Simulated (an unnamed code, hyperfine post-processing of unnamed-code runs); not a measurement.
## Fermi-contact shifts in Cs2MnF4

Wanted: contact shifts and dipolar anisotropies of 19F and 133Cs in paramagnetic Cs2MnF4 at 330 K.

Method: DFT, PBEsol+U, plane-wave PAW, default files (PAW set soft_2), collinear spin, scalar-relativistic, in the unnamed code.

## Step 1: The structure

The structure is tetragonal, space group I4/mmm (No. 139). The conventional cell has a = 4.333 Å, b = 4.333 Å, c = 14.637 Å, α = 90.00°, β = 90.00°, γ = 90.00°. Nearest to Cs lie 9 F at 3.05 to 3.06 Å. Nearest to Mn lie 6 F at 2.11 to 2.17 Å. Nearest to F lie 2 Mn at 2.17 Å and 4 Cs at 3.06 Å. Nearest to F lie 1 Mn at 2.11 Å and 5 Cs at 3.05 to 3.06 Å. Farther neighbours and most contacts between anions are not listed.

Coordinates:

```cif
data_structure
_symmetry_space_group_name_H-M 'I4/mmm'
_symmetry_Int_Tables_number 139
_cell_length_a 4.3328
_cell_length_b 4.3328
_cell_length_c 14.6372
_cell_angle_alpha 90.000
_cell_angle_beta 90.000
_cell_angle_gamma 90.000
_cell_volume 274.79
loop_
_atom_site_label
_atom_site_type_symbol
_atom_site_symmetry_multiplicity
_atom_site_Wyckoff_symbol
_atom_site_fract_x
_atom_site_fract_y
_atom_site_fract_z
_atom_site_occupancy
Cs1 Cs 4 e 0.50000 0.50000 0.14723 1
Mn1 Mn 2 a 0.00000 0.00000 0.00000 1
F1 F 4 c 0.50000 0.00000 0.00000 1
F2 F 4 e 0.50000 0.50000 0.35591 1
```

The cell is a computed entry of the Materials Project; it need not be the form that is stable at ambient conditions. The run's cell holds 14 atoms, a multiple of the primitive cell, so that one ion can be reversed against another. The atoms were relaxed beforehand at this level of theory at fixed cell, with all moments parallel.

## Step 2: Saturated spin state

The hyperfine field is read from the state with all Mn moments parallel, which stands for the saturated paramagnet. A Hubbard U holds the open shell closer to the ion than the plain functional does, which changes how much spin reaches the ligands.

The input, input.yaml:

```yaml
crystal:
  lattice:
    - [0.0, -8.66567268, 0.0]
    - [4.33283634, 0.0, 0.0]
    - [-2.16641817, 2.16641817, 7.31861413]
  atoms:
    - { symbol: Cs, position: [0.3236154579, 0.6472306351, 0.2944612703] }
    - { symbol: Cs, position: [0.8236154579, 0.6472306351, 0.2944612703] }
    - { symbol: Cs, position: [0.1763845421, 0.3527693649, 0.7055387297] }
    - { symbol: Cs, position: [0.6763845421, 0.3527693649, 0.7055387297] }
    - { symbol: Mn, position: [0.0, 0.0, 0.0], spin: 5.0 }
    - { symbol: Mn, position: [0.5, 0.0, 0.0], spin: 5.0 }
    - { symbol: F, position: [0.0, 0.5, 0.0] }
    - { symbol: F, position: [0.5, 0.5, 0.0] }
    - { symbol: F, position: [0.25, 0.0, 0.0] }
    - { symbol: F, position: [0.75, 0.0, 0.0] }
    - { symbol: F, position: [0.4279553808, 0.8559122489, 0.7118244979] }
    - { symbol: F, position: [0.9279553808, 0.8559122489, 0.7118244979] }
    - { symbol: F, position: [0.0720446192, 0.1440877511, 0.2881755021] }
    - { symbol: F, position: [0.5720446192, 0.1440877511, 0.2881755021] }
magnetization:
  spin_polarized: true
kpoints:
  mp_grid: { grid: [3, 6, 6] }
scf:
  lower_state_search: "off"
  occupations: { method: fermi_dirac, width: 0.02 }
hamiltonian:
  xc: pbesol
  hubbard: [{ species: Mn, l: d, u_eff: 3.9 }]
output:
  efg:
    contact_densities: true
    quadrupole_moments_barn: { Cs: -0.00343, Mn: 0.33 }
  forces: false
  write_density: true
  write_potential: true
  elf: true
  volumetric_format: npy
```

Launch:

```console
$ dft run input.yaml --threads 4 --pin off --max-ram 8192MiB --backend cpu --events-out ev --progress --plain --runs-dir out
```

Numbers of over 12 decimals in the logs are rounded to 6 here.

Log:

```text
[a pick of lines, long numbers rounded; other set-up, energy and force rows are left out]
Functional definition: PBEsol
Crystal: 14 atoms, lattice volume = 274.792 Å³
Basis set: ecut = 420 eV, 5409 PW (Γ)
Symmetry: 8 space group operations
Magnetic group: BNS 139.531 (UNI 1191), of the structure as read, at distance tolerance 6.5e-5 Å
k-points: 34 of 108
Functional: x = pbesol(κ = 0.804, μ = 0.123457), c = pbesol(β = 0.046)
SCF iter   1: F=—  HF=-36529.764683 eV  |F-HF|=—  |Δ(HF+E_count)|=         —  Δρ=2.57e-1 (↑1.29e-1 ↓2.57e-1)  dr2=3.77e2  dr2_m=1.55e1  M=6.771 μB ∫|m|=6.771 μB  β_m=0.30  ethr=3.10e-3  ⟨swp⟩=7.8  Hψ=22789  notcnv=0  defer=34
preconditioner: auto → Kerker (q_TF=auto, 2.383 Å⁻¹)  [metal: Δε(μ)=0.006 eV  Ē_g=10.986 eV  σ=0.020 eV  W_gap=0.08  n_scr=62 (ndim 8)  ℏωp=22.2 eV  f_vac=0.008  D(μ)=22.27/eV (n_scr^D=254)]
SCF iter   2: F=—  HF=-36499.690075 eV  |F-HF|=—  |Δ(HF+E_count)|=    3.01e1  Δρ=3.59e-2 (↑3.57e-2 ↓3.59e-2)  dr2=1.09e1  dr2_m=1.03e-1  M=10.000 μB ∫|m|=10.004 μB  β_m=0.30  ethr=3.10e-3  ⟨swp⟩=8.1  Hψ=20699  notcnv=0  defer=716
preconditioner: auto → Resta (q_TF=auto, 2.383 Å⁻¹)  ε∞=4.7  [insulator: Δε(μ)=1.306 eV  Ē_g=10.522 eV  σ=0.020 eV  W_gap=1.00  n_scr=62 (ndim 8)  ℏωp=20.3 eV  f_vac=0.021  D(μ)=0.00/eV (n_scr^D=0)  ε∞_Penn≈4.7]
SCF iter   3: F=—  HF=-36497.593536 eV  |F-HF|=—  |Δ(HF+E_count)|=    2.10e0  Δρ=2.03e-2 (↑1.66e-2 ↓2.03e-2)  dr2=4.09e0  dr2_m=7.55e-2  M=10.000 μB ∫|m|=10.006 μB  β_m=0.30  ethr=3.10e-3  ⟨swp⟩=3.9  Hψ=11806  notcnv=0  defer=695
SCF iter   4: F=—  HF=-36497.139914 eV  |F-HF|=—  |Δ(HF+E_count)|=   4.54e-1  Δρ=1.27e-2 (↑1.01e-2 ↓1.27e-2)  dr2=2.10e0  dr2_m=6.62e-2  M=10.000 μB ∫|m|=10.007 μB  β_m=0.53  ethr=3.10e-3  ⟨swp⟩=3.4  Hψ=7800  notcnv=0  defer=703
SCF iter   5: F=—  HF=-36496.891414 eV  |F-HF|=—  |Δ(HF+E_count)|=   2.49e-1  Δρ=4.67e-3 (↑3.60e-3 ↓4.67e-3)  dr2=3.33e-1  dr2_m=3.80e-3  M=10.000 μB ∫|m|=10.010 μB  β_m=0.62  ethr=1.72e-3  ⟨swp⟩=4.2  Hψ=9455  notcnv=0  defer=702
SCF iter   6: F=—  HF=-36496.821308 eV  |F-HF|=—  |Δ(HF+E_count)|=   7.01e-2  Δρ=1.74e-3 (↑1.74e-3 ↓1.42e-3)  dr2=3.19e-2  dr2_m=6.34e-4  M=10.000 μB ∫|m|=10.012 μB  β_m=0.72  ethr=2.73e-4  ⟨swp⟩=4.6  Hψ=10905  notcnv=0  defer=662
SCF iter   7: F=—  HF=-36496.820398 eV  |F-HF|=—  |Δ(HF+E_count)|=   9.10e-4  Δρ=1.00e-3 (↑1.00e-3 ↓8.97e-4)  dr2=6.28e-3  dr2_m=5.37e-5  M=10.000 μB ∫|m|=10.011 μB  β_m=0.69  ethr=2.61e-5  ⟨swp⟩=5.1  Hψ=10469  notcnv=0  defer=663
SCF iter   8: F=—  HF=-36496.820293 eV  |F-HF|=—  |Δ(HF+E_count)|=   1.05e-4  Δρ=2.37e-4 (↑2.37e-4 ↓2.10e-4)  dr2=5.27e-4  dr2_m=3.63e-6  M=10.000 μB ∫|m|=10.011 μB  β_m=0.85  ethr=5.15e-6  ⟨swp⟩=3.3  Hψ=9989  notcnv=0  defer=663
SCF iter   9: F=—  HF=-36496.820477 eV  |F-HF|=—  |Δ(HF+E_count)|=   1.84e-4  Δρ=2.16e-4 (↑2.05e-4 ↓2.16e-4)  dr2=2.79e-4  dr2_m=1.88e-6  M=10.000 μB ∫|m|=10.011 μB  β_m=0.68  ethr=4.32e-7  ⟨swp⟩=2.1  Hψ=8163  notcnv=0  defer=663
SCF iter  10: F=—  HF=-36496.820408 eV  |F-HF|=—  |Δ(HF+E_count)|=   6.97e-5  Δρ=4.06e-5 (↑4.06e-5 ↓2.40e-5)  dr2=7.28e-6  dr2_m=6.14e-7  M=10.000 μB ∫|m|=10.011 μB  β_m=0.84  ethr=2.28e-7  ⟨swp⟩=2.1  Hψ=8595  notcnv=0  defer=662
SCF iter  11: F=—  HF=-36496.820197 eV  |F-HF|=—  |Δ(HF+E_count)|=   2.11e-4  Δρ=8.86e-6 (↑8.86e-6 ↓7.62e-6)  dr2=1.38e-6  dr2_m=1.31e-8  M=10.000 μB ∫|m|=10.011 μB  β_m=0.92  ethr=5.97e-9  ⟨swp⟩=2.0  Hψ=9168  notcnv=0  defer=661
SCF iter  12: F=—  HF=-36496.820199 eV  |F-HF|=—  |Δ(HF+E_count)|=   1.71e-6  Δρ=3.29e-6 (↑2.70e-6 ↓3.29e-6)  dr2=1.24e-7  dr2_m=5.68e-10  M=10.000 μB ∫|m|=10.011 μB  β_m=0.96  ethr=1.13e-9  ⟨swp⟩=2.1  Hψ=7807  notcnv=0  defer=661
iter 13 met the thresholds in force, and the SCF goes on: an eigenvalue changes by 0.55 meV, over its tolerance of 0.50 meV (output.eigenvalues, Limitations)
SCF iter  13: F=-36496.820199 eV  HF=-36496.820199 eV  |F-HF|=1.18e-8  |Δ(HF+E_count)|=   2.39e-7  Δρ=3.15e-6 (↑3.15e-6 ↓1.46e-6)  dr2=3.19e-8  dr2_m=2.93e-9  M=10.000 μB ∫|m|=10.011 μB  β_m=0.87  ethr=8.20e-11  ⟨swp⟩=12.8  Hψ=23900  notcnv=0
SCF iter  14: F=-36496.820199 eV  HF=-36496.820199 eV  |F-HF|=2.84e-9  |Δ(HF+E_count)|=   4.31e-9  Δρ=5.31e-7 (↑5.31e-7 ↓3.78e-7)  dr2=2.23e-9  dr2_m=5.09e-11  M=10.000 μB ∫|m|=10.011 μB  ethr=2.62e-11  ⟨swp⟩=1.4  Hψ=15232  notcnv=0
SCF 1 converged in 14 iterations: F = -36496.820199 eV  dr2 = 2.23e-9
SCF converged after 14 iterations
an eigenvalue changed by more than its tolerance at an iteration that met the thresholds in force, so the SCF went on 1 time: the last check found none over its tolerance
Magnetization: 10.0000 μB (66.0000 up, 56.0000 down)
Absolute magnetization: 10.0111 μB (∫|ρ↑−ρ↓|, with the PAW one-centre terms)
Per-site moments (μB) at R_I (Å): [(0.00111571, 1.259990), (0.00111571, 1.259990), (0.00111571, 1.259990), (0.00111571, 1.259990), (4.214895, 0.869981), (4.214895, 0.869981), (0.046639, 0.893647), (0.046639, 0.893647), (0.046639, 0.893647), (0.046639, 0.893647), (0.026023, 0.869981), (0.026023, 0.869981), (0.026023, 0.869981), (0.026023, 0.869981)]
Free energy (F): -36496.820199 eV
Fermi energy:    7.376075 eV
--- PAW observables at the nuclei: V_zz in 10²¹ V/m², potentials from the cell's mean, atoms counted from 1 ---
  atom   1  Cs V_zz =    +0.493410   η = 0.0000   by run symmetry: allowed   C_q = -0.0409 MHz
            electrostatic potential = -9375.524786 V   contact ρ = 1897983.728313 e/Å³   contact ρ_s (e/Å³): all electrons +0.007077, valence +0.003194
  atom   2  Cs V_zz =    +0.493410   η = 0.0000   by run symmetry: allowed   C_q = -0.0409 MHz
            electrostatic potential = -9375.524786 V   contact ρ = 1897983.728313 e/Å³   contact ρ_s (e/Å³): all electrons +0.007077, valence +0.003194
  atom   3  Cs V_zz =    +0.493410   η = 0.0000   by run symmetry: allowed   C_q = -0.0409 MHz
            electrostatic potential = -9375.524786 V   contact ρ = 1897983.728313 e/Å³   contact ρ_s (e/Å³): all electrons +0.007077, valence +0.003194
  atom   4  Cs V_zz =    +0.493410   η = 0.0000   by run symmetry: allowed   C_q = -0.0409 MHz
            electrostatic potential = -9375.524786 V   contact ρ = 1897983.728313 e/Å³   contact ρ_s (e/Å³): all electrons +0.007077, valence +0.003194
  atom   5  Mn V_zz =    -2.594443   η = 0.0000   by run symmetry: allowed   C_q = -20.7020 MHz
            electrostatic potential = -3027.439333 V   contact ρ = 87570.901999 e/Å³   contact ρ_s (e/Å³): all electrons -4.583250, valence +5.486317
  atom   6  Mn V_zz =    -2.594443   η = 0.0000   by run symmetry: allowed   C_q = -20.7020 MHz
            electrostatic potential = -3027.439333 V   contact ρ = 87570.901999 e/Å³   contact ρ_s (e/Å³): all electrons -4.583250, valence +5.486317
  atom   7  F  V_zz =    +6.655135   η = 0.0507   by run symmetry: allowed
            electrostatic potential = -738.596798 V   contact ρ = 3109.518264 e/Å³   contact ρ_s (e/Å³): all electrons +0.793930, valence +0.915675
  atom   8  F  V_zz =    +6.655135   η = 0.0507   by run symmetry: allowed
            electrostatic potential = -738.596798 V   contact ρ = 3109.518264 e/Å³   contact ρ_s (e/Å³): all electrons +0.793930, valence +0.915675
  atom   9  F  V_zz =    +6.655128   η = 0.0507   by run symmetry: allowed
            electrostatic potential = -738.596888 V   contact ρ = 3109.518269 e/Å³   contact ρ_s (e/Å³): all electrons +0.793929, valence +0.915674
  atom  10  F  V_zz =    +6.655128   η = 0.0507   by run symmetry: allowed
            electrostatic potential = -738.596888 V   contact ρ = 3109.518269 e/Å³   contact ρ_s (e/Å³): all electrons +0.793929, valence +0.915674
  atom  11  F  V_zz =    +4.054124   η = 0.0000   by run symmetry: allowed
            electrostatic potential = -739.090326 V   contact ρ = 3109.657476 e/Å³   contact ρ_s (e/Å³): all electrons +0.329019, valence +0.394411
  atom  12  F  V_zz =    +4.054124   η = 0.0000   by run symmetry: allowed
            electrostatic potential = -739.090326 V   contact ρ = 3109.657476 e/Å³   contact ρ_s (e/Å³): all electrons +0.329019, valence +0.394411
  atom  13  F  V_zz =    +4.054124   η = 0.0000   by run symmetry: allowed
            electrostatic potential = -739.090326 V   contact ρ = 3109.657476 e/Å³   contact ρ_s (e/Å³): all electrons +0.329019, valence +0.394411
  atom  14  F  V_zz =    +4.054124   η = 0.0000   by run symmetry: allowed
            electrostatic potential = -739.090326 V   contact ρ = 3109.657476 e/Å³   contact ρ_s (e/Å³): all electrons +0.329019, valence +0.394411
--- Band table (eV; the first three rows and the last of 68) ---
  k-point 0 ↑: bands = ["-74.1639", "-74.1639", "-43.0740", "-43.0727", "-43.0727", "-43.0726", "-43.0091", "-43.0090", "-16.6400", "-16.4506", "-16.3645", "-16.3276", "-15.8621", "-15.7946", "-15.7682", "-15.7331", "-14.3685", "-14.3473", "-14.3069", "-14.2691", "-1.7974", "-1.7378", "-1.5809", "-1.4107", "-1.3162", "-1.3162", "-1.2244", "-1.2211", "-1.2211", "-1.1214", "-1.1158", "-0.9383", "-0.2971", "0.8095", "1. [...]
  k-point 1 ↑: bands = ["-74.1639", "-74.1639", "-43.0740", "-43.0727", "-43.0727", "-43.0726", "-43.0091", "-43.0090", "-16.6372", "-16.4506", "-16.3645", "-16.3276", "-15.8608", "-15.7944", "-15.7753", "-15.7333", "-14.3683", "-14.3476", "-14.3045", "-14.2683", "-1.7960", "-1.7153", "-1.6383", "-1.3697", "-1.3697", "-1.3556", "-1.2406", "-1.1607", "-1.1607", "-1.1214", "-1.1118", "-0.9384", "-0.2977", "0.8466", "0. [...]
  k-point 2 ↑: bands = ["-74.1639", "-74.1638", "-43.0740", "-43.0727", "-43.0727", "-43.0726", "-43.0091", "-43.0090", "-16.6314", "-16.4506", "-16.3645", "-16.3276", "-15.8569", "-15.7944", "-15.7908", "-15.7333", "-14.3683", "-14.3476", "-14.2993", "-14.2670", "-1.7931", "-1.7153", "-1.6383", "-1.4269", "-1.4269", "-1.3556", "-1.2406", "-1.1214", "-1.1049", "-1.0894", "-1.0894", "-0.9384", "-0.2977", "0.8466", "0. [...]
  k-point 33 ↓: bands = ["-69.1068", "-69.1068", "-38.1075", "-38.1075", "-38.1068", "-38.1055", "-38.0380", "-38.0380", "-16.2871", "-16.2653", "-16.2560", "-16.2486", "-15.6978", "-15.6910", "-15.6759", "-15.6706", "-14.3522", "-14.3442", "-14.3430", "-14.3296", "-1.9223", "-1.8384", "-1.7898", "-1.6345", "-1.6243", "-1.5748", "-1.4601", "-1.4296", "-1.2953", "-1.2128", "-1.1394", "-1.0899", "0.3290", "0.6184", "1. [...]
Occupation matrices written to <dir>
```

Wall time 63 s (4 threads of Arm Neoverse V1, shared host); peak memory 1.8 GiB.

The cell holds 10.00 μB on 2 Mn, so S = 2.50. The contact field is B = (2μ₀/3) μB ρ_s, 7.769 T for 1 e/Å³, and A_iso = γB/(2πS) sums over all ions. The valence part leaves out the polarisation of the shells that the files keep in the core (H has none; for Li and Na most or all inner electrons count as valence):

| site | atom | atoms in cell | links to Mn | field (T) | valence part (T) | A_iso (MHz) |
| --- | --- | --- | --- | --- | --- | --- |
| F(1) | 7 | 4 | bonded to 2 Mn at 2.17 Å | 6.17 | 7.11 | 98.9 |
| F(2) | 11 | 4 | bonded to 1 Mn at 2.11 Å | 2.56 | 3.06 | 41.0 |
| Cs | 1 | 4 | 5 Mn through links of 90° (12) and 180° (1) | 0.0550 | 0.0248 | 0.124 |

Spin density in the ab plane at fractional z = 0.000, with atoms of Mn and F within 0.2 Å of it.

Values in e/Å³, 7 rows by 16 columns, each cell a mean:
```
3.1 0.5 0.0 0.0 0.0 0.0 0.2 2.0 3.1 0.5 0.0 0.0 0.0 0.0 0.2 2.0
0.2 0.1 0.0 0.0 0.0 0.0 0.0 0.1 0.2 0.1 0.0 0.0 0.0 0.0 0.0 0.1
0.0 0.0 0.0 0.0 0.0 0.0 0.0 0.0 0.0 0.0 0.0 0.0 0.0 0.0 0.0 0.0
0.1 0.0 0.0 0.0 0.0 0.0 0.0 0.0 0.1 0.0 0.0 0.0 0.0 0.0 0.0 0.0
0.0 0.0 0.0 0.0 0.0 0.0 0.0 0.0 0.0 0.0 0.0 0.0 0.0 0.0 0.0 0.0
0.5 0.1 0.0 0.0 0.0 0.0 0.1 0.3 0.5 0.1 0.0 0.0 0.0 0.0 0.1 0.3
5.2 0.8 0.0 0.0 0.1 0.0 0.3 3.2 5.2 0.8 0.0 0.0 0.1 0.0 0.3 3.2
```
Columns run along a (8.7 Å), rows up along b (4.3 Å). Atoms in or near the plane, at fractional coordinates: Mn at (0.00, 0.00), Mn at (0.50, 0.00), F at (0.00, 0.50), F at (0.50, 0.50), F at (0.25, 0.00), F at (0.75, 0.00).

## Step 3: Reversing single moments

Above the ordering point the moments are not free: their couplings set the Weiss constant, which scales every shift. Reversing one ion measures these couplings, and shows at once how much of each shift that ion sends.

Edit input.yaml of step 2 so:

```diff
@@ -10,4 +10,4 @@
     - { symbol: Cs, position: [0.6763845421, 0.3527693649, 0.7055387297] }
-    - { symbol: Mn, position: [0.0, 0.0, 0.0], spin: 5.0 }
-    - { symbol: Mn, position: [0.5, 0.0, 0.0], spin: 5.0 }
+    - { symbol: Mn, position: [0.0, 0.0, 0.0], spin: -4.2 }
+    - { symbol: Mn, position: [0.5, 0.0, 0.0], spin: 4.2 }
     - { symbol: F, position: [0.0, 0.5, 0.0] }
@@ -35,5 +35 @@
   forces: false
-  write_density: true
-  write_potential: true
-  elf: true
-  volumetric_format: npy
```

Log:

```text
[a pick of lines, long numbers rounded; other set-up, energy and force rows are left out]
[...]
atom   1  Cs V_zz =    +0.488581   η = 0.0333   by run symmetry: allowed   C_q = -0.0405 MHz
[...]
atom   2  Cs V_zz =    +0.488581   η = 0.0333   by run symmetry: allowed   C_q = -0.0405 MHz
[...]
atom   3  Cs V_zz =    +0.488581   η = 0.0333   by run symmetry: allowed   C_q = -0.0405 MHz
[...]
atom   4  Cs V_zz =    +0.488581   η = 0.0333   by run symmetry: allowed   C_q = -0.0405 MHz
[...]
atom   5  Mn V_zz =    -2.589706   η = 0.0050   by run symmetry: allowed   C_q = -20.6642 MHz
[...]
atom   6  Mn V_zz =    -2.589706   η = 0.0050   by run symmetry: allowed   C_q = -20.6642 MHz
[...]
atom   7  F  V_zz =    +6.688335   η = 0.0497   by run symmetry: allowed
[...]
atom   8  F  V_zz =    +6.688335   η = 0.0497   by run symmetry: allowed
[...]
atom   9  F  V_zz =    +6.695426   η = 0.0509   by run symmetry: allowed
[...]
atom  10  F  V_zz =    +6.695426   η = 0.0509   by run symmetry: allowed
[...]
atom  11  F  V_zz =    +4.077999   η = 0.0008   by run symmetry: allowed
[...]
atom  12  F  V_zz =    +4.077999   η = 0.0008   by run symmetry: allowed
[...]
atom  13  F  V_zz =    +4.077999   η = 0.0008   by run symmetry: allowed
[...]
atom  14  F  V_zz =    +4.077999   η = 0.0008   by run symmetry: allowed
[...]
Occupation matrices written to <dir>
```

Elapsed: 37 s, on 4 threads; peak memory 1.8 GiB; 2.2 min of CPU time.

The parallel state has -36496.8202 eV at zero smearing. Each flip reverses one ion with all its periodic images. It gives an energy and, by half the change of the contact field, the share of that set of ions in each shift at 330 K (ppm; atoms of one site can get unlike shares):

| atom reversed | energy (eV) | change (meV) | F(1) | F(2) | Cs |
| --- | --- | --- | --- | --- | --- |
| Mn5 | -36496.8352 | -15.0 | 315 / 14600 / 29000 | 173 / 12000 | -673 / 934 |

In mean-field theory Θ = ΔE (S + 1) / (6 S k_B): Θ = -41 K. Couplings between an ion and its own images are missing, and in this cell images lie no farther than 1.2 times the shortest distance between magnetic ions, so couplings that may matter are lost and this Θ is not relied on. Θ = 0 is used for the shifts.

## Step 4: Cost against result

Spin transfer to the ligands hangs on how far the functional delocalises the open shell, so other levels show how much the fields depend on it.

Contact fields (T) with all moments parallel; times on 4 threads of Arm Neoverse V1, shared host. HSE06 ran on a 2×4×4 mesh, against 3×6×6 for the first row. r2SCANh ran on a 2×4×4 mesh, against 3×6×6 for the first row. Each level takes the cutoff that its files ask for.

| level | moment (μB) | time | F(1) | F(2) | Cs |
| --- | --- | --- | --- | --- | --- |
| PBEsol +U Mn 3.9 eV | 10.00 | 63 s | 6.17 | 2.56 | 0.0550 |
| PBEsol | 10.00 | 58 s | 7.43 | 2.92 | -0.0501 |
| PBEsol +U Mn 3 eV | 10.00 | 67 s | 6.43 | 2.64 | 0.0276 |
| HSE06 | 10.00 | 3.8 min | 6.56 | 2.86 | -0.361 |
| r2SCANh | 10.00 | 6.2 min | 7.49 | 3.28 | -0.508 |

## Step 5: Scaling to the paramagnet

The shift is δ = B · g μB (S + 1) / (3 k_B (T − Θ)) with g = 2; at 330 K and Θ = 0 K one tesla gives 4749 ppm. The anisotropy is a sum over point dipoles on the Mn ions, scaled alike; on atoms bound to Mn, spin in their own p shell adds an anisotropy that this leaves out.

| site | nucleus | δ_iso (ppm) | with the calculated Θ | reduced anisotropy (ppm) | asymmetry |
| --- | --- | --- | --- | --- | --- |
| F(1) | 19F | 29300 | 26100 | 8520 | 0.17 |
| F(2) | 19F | 12100 | 10800 | 4580 | 0.00 |
| Cs | 133Cs | 261 | 232 | 223 | 0.00 |

The reduced anisotropy is δ_zz − δ_iso, with zz the principal value farthest from δ_iso. The Weiss constant adds its own doubt: exchange couplings from semilocal functionals with a U can miss even their sign, and a Θ lower by 100 K would lower every shift by 23 %.

## Step 6: What came out

```json
{
 "spin of Mn": "2.50",
 "Weiss constant, mean field (rough, not used)": "-41 K",
 "19F contact shift at 330 K, Θ = 0 K": "29300, 12100 ppm",
 "133Cs contact shift at 330 K, Θ = 0 K": "261 ppm"
}
```

In words: At 330 K the Mn moments shift 19F on F(1) by 29300 ppm, 19F on F(2) by 12100 ppm and 133Cs on Cs by 261 ppm, scaled with a pure Curie law. No measured Weiss constant is at hand, and the one from single flips is too rough to scale with, so the shifts are given for a pure Curie law; each 30 K of Θ would move them by about 9 %. The flip reverses only 2 of the 4 nearest couplings; if all are alike and farther ones are small, Θ would be near -81 K, and at 330 K every shift would be 0.80 times the value at Θ = 0. The calculated Θ of -41 K would multiply them by 0.89. Over the levels shown that keep the moment, the field at F(1) runs from 6.17 T (PBEsol +U Mn 3.9 eV) to 7.49 T (r2SCANh); among the sites in the table it changes sign at Cs. On Cs the levels differ even in sign, so neither size nor sign of that shift is settled. 2 further runs of this session (trial settings, or flips that did not finish) are not shown. All this holds only well above the ordering temperature and the strongest exchange, neither of which is computed. The orbital (chemical) shift and the pseudocontact shift from g anisotropy are not included. For anions bound to the magnetic ion the point-dipole anisotropy lacks the spin in their own p orbitals, and their lines are broad and relax fast. The dipole sum is for a spherical crystallite; bulk susceptibility, which broadens real lines, and quadrupolar couplings are left out.

[Logs are printed without paths, hosts, clocks, repeated set-up lines and the standing remarks that a program may print on its own settings, such as how far it seeks lower states.]

[Hosts, paths, dates, database ids (printed as entryN), source tags and the programs' standing remarks are cut or masked in the printed files.]
